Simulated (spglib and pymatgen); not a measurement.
# NaSm₃SiS₇ in P6₃

Space group P6₃ (No. 173); a = 10.1915 Å, b = 10.1915 Å, c = 5.7502 Å, α = 90.00°, β = 90.00°, γ = 120.00°

```json
[
 {"atom": "Na", "site": "2a", "symmetry": "3..", "x": "0.0000", "y": "0.0000", "z": "0.0208"},
 {"atom": "Sm", "site": "6c", "symmetry": "1", "x": "0.3609", "y": "0.1256", "z": "0.2513"},
 {"atom": "Si", "site": "2b", "symmetry": "3..", "x": "0.3333", "y": "0.6667", "z": "0.1631"},
 {"atom": "S", "site": "6c", "symmetry": "1", "x": "0.1695", "y": "0.2598", "z": "0.2724"},
 {"atom": "S", "site": "6c", "symmetry": "1", "x": "0.1129", "y": "0.5223", "z": "0.0153"},
 {"atom": "S", "site": "2b", "symmetry": "3..", "x": "0.6667", "y": "0.3333", "z": "0.0309"}
]
```

In the conventional cell, repeated periodically, the S atom at (0.6667, 0.3333, 0.0309) of the first cell is removed; no atom relaxes.

**Question.** Give the symmetry of the changed crystal and its independent sites.

**Answer.** Trigonal, point group 3 (order 3, from 6), Pearson symbol hP23. Geometry alone; nothing is said of energy. Sites in one of the equivalent settings:

Space group P3 (No. 143); a = 10.1915 Å, b = 10.1915 Å, c = 5.7502 Å, α = 90.00°, β = 90.00°, γ = 120.00°

| atom | site | symmetry | x | y | z |
|---|---|---|---|---|---|
| Na | 1a | 3.. | 0.0000 | 0.0000 | 0.5208 |
| Na | 1a | 3.. | 0.0000 | 0.0000 | 0.0208 |
| Sm | 3d | 1 | 0.3609 | 0.1256 | 0.2513 |
| Sm | 3d | 1 | 0.2353 | 0.3609 | 0.7513 |
| Si | 1b | 3.. | 0.3333 | 0.6667 | 0.1631 |
| Si | 1c | 3.. | 0.6667 | 0.3333 | 0.6631 |
| S | 3d | 1 | 0.2598 | 0.0902 | 0.7724 |
| S | 3d | 1 | 0.1695 | 0.2598 | 0.2724 |
| S | 3d | 1 | 0.1129 | 0.5223 | 0.0153 |
| S | 3d | 1 | 0.5906 | 0.1129 | 0.5153 |
| S | 1b | 3.. | 0.3333 | 0.6667 | 0.5309 |

Coordinates from mp-12485 of the Materials Project (computed, not measured). Analysis: spglib and pymatgen, 0.01 Å.
